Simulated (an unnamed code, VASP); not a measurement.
# Cross-check of Cu2C (Cu(111) / 2 layers graphene / Cu(111)) between VASP and the unnamed code

Aim: how closely do two programs agree when they are given the same cell, functional and k mesh? Of the first pair: The structure shown is the start of the unnamed-code relaxation below; VASP solves that cell, so the two are compared at the walk's first step.

Program: the unnamed code. Level of theory: plane waves, with VASP 6.6.1 beside it; PBE with D3(BJ). Results are calculated unless marked as measured.

### Step 1. The structure

The cell holds 12 atoms: 8 Cu and 4 C. Cell: a = 2.556 Å, b = 2.556 Å, c = 37.273 Å, α = 90.0°, β = 90.0°, γ = 120.0°. Vacuum lies along c.

As a file:

```cif
data_structure
_symmetry_space_group_name_H-M 'P 1'
_symmetry_Int_Tables_number 1
_cell_length_a 2.5562
_cell_length_b 2.5562
_cell_length_c 37.2726
_cell_angle_alpha 90.000
_cell_angle_beta 90.000
_cell_angle_gamma 120.000
_cell_volume 210.91
loop_
_atom_site_label
_atom_site_type_symbol
_atom_site_fract_x
_atom_site_fract_y
_atom_site_fract_z
_atom_site_occupancy
Cu1 Cu 0.00000 0.00000 0.16098 1
Cu2 Cu 0.33333 0.66667 0.21697 1
Cu3 Cu 0.66667 0.33333 0.27297 1
Cu4 Cu 0.00000 0.00000 0.32896 1
Cu5 Cu 0.00000 0.00000 0.59055 1
Cu6 Cu 0.33333 0.66667 0.64654 1
Cu7 Cu 0.66667 0.33333 0.70254 1
Cu8 Cu 0.00000 0.00000 0.75854 1
C9 C 0.00000 0.00000 0.41482 1
C10 C 0.33333 0.66667 0.41482 1
C11 C 0.00000 0.00000 0.50470 1
C12 C 0.66667 0.33333 0.50470 1
```

### Step 2. The unnamed code: relaxation, PBE with D3(BJ)

The unnamed code runs on its PAW soft_1 files.

The two programs are compared at the cell with which this relaxation starts, whose forces are those of its first step.

File input.yaml:

```yaml
crystal:
  lattice:
    - [2.5561627297, 0.0, 0.0]
    - [-1.2780813649, 2.2137018601, 0.0]
    - [0.0, 0.0, 37.2725887747]
  atoms:
    - { symbol: Cu, position: [0.0, 0.0, 0.1609762079] }
    - { symbol: Cu, position: [0.3333333333, 0.6666666667, 0.2169717316] }
    - { symbol: Cu, position: [0.6666666667, 0.3333333333, 0.2729672554] }
    - { symbol: Cu, position: [0.0, 0.0, 0.3289627791] }
    - { symbol: C, position: [0.0, 0.0, 0.4148167566] }
    - { symbol: C, position: [0.3333333333, 0.6666666667, 0.4148167566] }
    - { symbol: C, position: [0.0, 0.0, 0.5046951394] }
    - { symbol: C, position: [0.6666666667, 0.3333333333, 0.5046951394] }
    - { symbol: Cu, position: [0.0, 0.0, 0.590549117] }
    - { symbol: Cu, position: [0.3333333333, 0.6666666667, 0.6465446407] }
    - { symbol: Cu, position: [0.6666666667, 0.3333333333, 0.7025401644] }
    - { symbol: Cu, position: [0.0, 0.0, 0.7585356881] }
kpoints:
  mp_grid: { grid: [11, 11, 1] }
hamiltonian:
  xc: pbe
  dispersion: d3bj
  pseudopotentials: { kind: paw, paw: { folder: soft_1 } }
scf:
  occupations: { method: fermi_dirac, width: 0.1 }
relax:
  f_tol: 0.03
  max_steps: 80
  constraints: [{ sites: [0, 1] }]
output:
  write_potential: true
  write_density: true
  volumetric_format: npy
```

Run with:

```sh
$ dft run input.yaml --threads 4 --pin off --max-ram 15360MiB --backend cpu --events-out ev --progress --plain --runs-dir out
```

Numbers of over 12 decimals in the logs are rounded to 6 here.

Log:

```text
Warning: crystal.symmetry: narrowed to the stabiliser of the relax constraints — unitary ops 12 → 6; lowered at sites 0, 1, 10, 11 (the operations that carried what is held of a site onto what its image site leaves free; the constrained walk keeps no symmetry that its constraints do not admit)
Engine: dft, x86_64-unknown-linux-gnu
Pseudopotentials: kind: paw
Pseudopotential: Cu, paw, valence charge 19, recommended cutoff 420 eV (normal), soft_1/Cu.paw
Pseudopotential: C, paw, valence charge 4, recommended cutoff 420 eV (normal), soft_1/C.paw
Functional definition: PBE
  parameter kappa = 0.804
  parameter beta = 0.066725
  exchange = pbe_x(kappa = kappa, mu = beta*pi^2/3)
  correlation = pbe_c(beta = beta)
Crystal: 12 atoms, lattice volume = 210.910 Å³
Basis set: ecut = 420 eV, 4199 PW (Γ), exchange–correlation on 36×36×500 points (8 copies of the dense FFT grid, shifted against one another)
Bands: 101, of which v1, the nominal top of the filled ones, is band 84 counted from 1 (83 counted from 0)
Symmetry: 6 space group operations
k-points: 16 of 121 (time reversal used)
Non-local potential: Cu, projectors of the file, l = 0: 3, l = 1: 2, l = 2: 3, l = 3: 1
Non-local potential: C, projectors of the file, l = 0: 2, l = 1: 2, l = 2: 1
PAW form: soft (Blöchl's): semilocal exchange-correlation on the pseudo side does not see the compensation charge
PAW one-centre angular grid: Cu, 590 points (default); XC on 64 Gauss nodes
PAW one-centre angular grid: C, 110 points (default); XC on 64 Gauss nodes
Initial wavefunctions: pseudopotential atomic-orbital guess
Functional: x = pbe(κ = 0.804, μ = 0.219515), c = pbe(β = 0.066725)
SCF iter   1: F=—  HF=-54017.882009 eV  |F-HF|=—  |Δ(HF+E_count)|=         —  Δρ=2.18e-1  dr2=1.81e2  ethr=3.10e-3  ⟨swp⟩=6.3  Hψ=6167  notcnv=0  defer=19
preconditioner: auto → LDOS  [metal: Δε(μ)=0.086 eV  Ē_g=8.151 eV  σ=0.100 eV  W_gap=0.21  n_scr=30 (ndim 8)  ℏωp=26.1 eV  f_vac=0.327  D(μ)=6.47/eV (n_scr^D=26)  β→1.0]
SCF iter   2: F=—  HF=-54054.585174 eV  |F-HF|=—  |Δ(HF+E_count)|=    3.67e1  Δρ=3.31e-1  dr2=2.99e2  ethr=3.10e-3  ⟨swp⟩=4.0  Hψ=5144  notcnv=0  defer=81
SCF iter   3: F=—  HF=-54015.978607 eV  |F-HF|=—  |Δ(HF+E_count)|=    3.86e1  Δρ=1.63e-1  dr2=5.21e1  ethr=3.10e-3  ⟨swp⟩=3.0  Hψ=3935  notcnv=0  defer=99
SCF iter   4: F=—  HF=-54007.971771 eV  |F-HF|=—  |Δ(HF+E_count)|=    8.01e0  Δρ=5.36e-2  dr2=4.51e0  ethr=3.10e-3  ⟨swp⟩=3.0  Hψ=3616  notcnv=0  defer=106
SCF iter   5: F=—  HF=-54007.422136 eV  |F-HF|=—  |Δ(HF+E_count)|=   5.50e-1  Δρ=1.84e-2  dr2=9.30e-1  ethr=2.69e-3  ⟨swp⟩=2.2  Hψ=2664  notcnv=0  defer=86
SCF iter   6: F=—  HF=-54007.357671 eV  |F-HF|=—  |Δ(HF+E_count)|=   6.45e-2  Δρ=5.50e-3  dr2=1.30e-1  ethr=5.54e-4  ⟨swp⟩=2.0  Hψ=2245  notcnv=0  defer=99
SCF iter   7: F=—  HF=-54007.357840 eV  |F-HF|=—  |Δ(HF+E_count)|=   1.69e-4  Δρ=3.11e-3  dr2=1.32e-2  ethr=7.73e-5  ⟨swp⟩=1.8  Hψ=2210  notcnv=0  defer=100
SCF iter   8: F=—  HF=-54007.355542 eV  |F-HF|=—  |Δ(HF+E_count)|=   2.30e-3  Δρ=7.51e-4  dr2=9.57e-4  ethr=7.83e-6  ⟨swp⟩=2.0  Hψ=2316  notcnv=0  defer=97
SCF iter   9: F=—  HF=-54007.356139 eV  |F-HF|=—  |Δ(HF+E_count)|=   5.97e-4  Δρ=4.01e-4  dr2=3.25e-4  ethr=5.69e-7  ⟨swp⟩=2.2  Hψ=2322  notcnv=0  defer=97
SCF iter  10: F=—  HF=-54007.356293 eV  |F-HF|=—  |Δ(HF+E_count)|=   1.54e-4  Δρ=2.41e-4  dr2=1.03e-4  ethr=1.94e-7  ⟨swp⟩=2.0  Hψ=2310  notcnv=0  defer=97
SCF iter  11: F=-54007.356274 eV  HF=-54007.356282 eV  |F-HF|=7.74e-6  |Δ(HF+E_count)|=   1.11e-5  Δρ=5.94e-5  dr2=1.68e-5  ethr=1.34e-8  ⟨swp⟩=10.2  Hψ=13748  notcnv=0
SCF 1 converged in 11 iterations: F = -54007.356274 eV  dr2 = 1.68e-5
  greatest PAW one-centre occupation: 1.000 electrons in one spin orbital (limit 2), on the Cu atom at site 3 (counted from 0), in its partial waves of l = 0
relax step   1: F+E_penalty+E_count = -54007.35627420 eV  Δ(F+E_penalty+E_count) = +0.000e0 eV  max|allowed force component| = 1.800e-1 eV/Å  Δτ_max = 0.0000 Å  (11 SCF iters, dr2 threshold 2.25e-5 eV, accepted)
Initial density: handed on by an earlier stage of this run
Initial wavefunctions: those handed on with the density
iter 1 solved again at ethr=6.49e-4 eV; its pass at ethr=3.10e-3 eV (dr2=1.09e0 eV) is discarded
SCF iter   1: F=—  HF=-54007.663717 eV  |F-HF|=—  |Δ(HF+E_count)|=         —  Δρ=2.45e-2  dr2=1.10e0  ethr=6.49e-4  ⟨swp⟩=1.1  Hψ=6239  notcnv=0  defer=85
preconditioner: auto → LDOS  [metal: Δε(μ)=0.183 eV  Ē_g=9.041 eV  σ=0.100 eV  W_gap=0.37  n_scr=30 (ndim 8)  ℏωp=26.1 eV  f_vac=0.358  D(μ)=3.17/eV (n_scr^D=18)  β→1.0]
SCF iter   2: F=—  HF=-54007.576848 eV  |F-HF|=—  |Δ(HF+E_count)|=   8.69e-2  Δρ=1.81e-2  dr2=8.36e-1  ethr=6.49e-4  ⟨swp⟩=3.1  Hψ=3644  notcnv=0  defer=86
SCF iter   3: F=—  HF=-54007.428276 eV  |F-HF|=—  |Δ(HF+E_count)|=   1.49e-1  Δρ=1.65e-2  dr2=4.25e-1  ethr=4.98e-4  ⟨swp⟩=2.3  Hψ=2913  notcnv=0  defer=105
[...]
WARN: The output density's exchange-correlation potential varies sharply where the density is thin. Do not read a vacuum level from v_tot or v_xc, or from such a field of the output density. On a cell that repeats whose density bears no net charge and no dipole along the vacuum's axis use v_es (v_loc + v_h of the components); under efield.dipole_correction with no amplitude use v_es + v_field, which holds any externa [...]
SCF converged after 11 iterations
Free energy (F): -54007.394384 eV
Harris-Foulkes:  -54007.394384 eV  (|F-HF|=2.20e-8)
Internal energy: -54007.292536 eV  (E = F + TS)
E sigma→0 (E₀):  -54007.343460 eV
Entropy (-TS):   -0.101849 eV (-8.487 meV/atom)
Fermi energy:    6.780171 eV
--- Per-component energies (eV) ---
  E_band       = -4410.603093
  E_kinetic    = 2436.445096
  E_local      = -322173.479487  (includes V_loc(G=0)·N_el)
  E_nonlocal   = 7223.323625
  E_hartree    = 157510.093916
  E_xc         = -733.623403
  E_vxc        = -935.797410  (∫ρ·V_xc dr)
  E_paw        = -14929.805199  (= ΣΔE_a)
  E_vpaw       = -5981.288290  (= ΣTr[D̂ρ^β])
  E_aug_tail   = 0.007754  (compensation charges beyond the density's cutoff)
  E_ewald      = 116664.221128
  E_disp       = -4.475967  (pairwise vdW)
  E_smearing   = -0.101849  (= −TS)
  E_closure    = 0.000000  (closes the sum)
  Σ components = -54007.394384   (vs F -54007.394384, Δ=0.00e0)
--- Forces (eV/Å), atoms counted from 1 ---
  atom   1  Cu     0.00000000    -0.00000000     0.17470973
  atom   2  Cu    -0.00000000     0.00000000    -0.17476139
  atom   3  Cu     0.00000000    -0.00000000     0.00053198
  atom   4  Cu    -0.00000000     0.00000000    -0.00045962
  atom   5  C      0.00000000    -0.00000000    -0.00769808
  atom   6  C      0.00000000     0.00000000     0.00822456
  atom   7  C      0.00000000     0.00000000     0.00264355
  atom   8  C      0.00000000    -0.00000000    -0.00297557
  atom   9  Cu     0.00000000     0.00000000    -0.00038062
  atom  10  Cu     0.00000000     0.00000000     0.00084300
  atom  11  Cu    -0.00000000    -0.00000000    -0.00171135
  atom  12  Cu    -0.00000000     0.00000000     0.00105802
  max |Σ_I F_I| component: 2.42e-5 eV/Å
--- Band table (eV; the first three rows and the last of 16) ---
  k-point 0: bands = [... 80 lower, 5.0920, 5.0920, 5.2524, 5.2524, 5.2642, 5.2642, 5.8067, 5.8845, ... 13 higher]
  k-point 1: bands = [... 80 lower, 5.0773, 5.0903, 5.1086, 5.1365, 5.2556, 5.2658, 6.2662, 6.3435, ... 13 higher]
  k-point 2: bands = [... 80 lower, 5.0728, 5.0844, 5.2637, 5.2705, 5.4373, 5.4692, 7.0889, 7.1648, ... 13 higher]
  k-point 15: bands = [... 80 lower, 6.7843, 6.9251, 9.3041, 9.3244, 9.6384, 9.6604, 10.3051, 10.3283, ... 13 higher]
--- Relaxed structure (8 steps of the walk, 8 accepted, 0 SCFs on fresh bases) ---
  F+E_penalty+E_count = -54007.39438427 eV   max|allowed force component| = 8.225e-3 eV/Å
  atoms:
    - { symbol: Cu, position: [0.0, 0.0, 0.160976] }
    - { symbol: Cu, position: [0.333333, 0.666667, 0.216972] }
    - { symbol: Cu, position: [0.666667, 0.333333, 0.271692] }
    - { symbol: Cu, position: [8.716197289950075e-19, 1.7432394579900072e-18, 0.326165] }
    - { symbol: C, position: [3.0199075327635533e-18, 6.0398150655270404e-18, 0.405124] }
    - { symbol: C, position: [0.333333, 0.666667, 0.405150] }
    - { symbol: C, position: [3.0833221996868065e-18, 6.1666443993735545e-18, 0.494798] }
    - { symbol: C, position: [0.666667, 0.333333, 0.494762] }
    - { symbol: Cu, position: [5.259540705150547e-18, 1.0519081410301094e-17, 0.573667] }
    - { symbol: Cu, position: [0.333333, 0.666667, 0.628123] }
    - { symbol: Cu, position: [0.666667, 0.333333, 0.682896] }
    - { symbol: Cu, position: [6.48689175428071e-18, 1.2973783508561417e-17, 0.737714] }
```

It took 2 min on 4 threads of Intel Xeon Platinum 8259CL at 2.50GHz (Skylake/Cascade Lake), shared host; peak memory 0.95 GiB.

The column dr2 measures how far the density is from self-consistency, as an energy; F and HF (Harris–Foulkes) agree once it is small.

(Continued in part 2 of 2.)

[Lines on the potential files, build, host, timing and source positions are cut from VASP's logs without a mark.]

[Logs are printed without paths, hosts, clocks, repeated set-up lines and the standing remarks that a program may print on its own settings, such as how far it seeks lower states.]

[Hosts, paths, dates, database ids (printed as entryN), source tags and the programs' standing remarks are cut or masked in the printed files.]

[VASP runs that did not converge can be left out without a line of their own.]
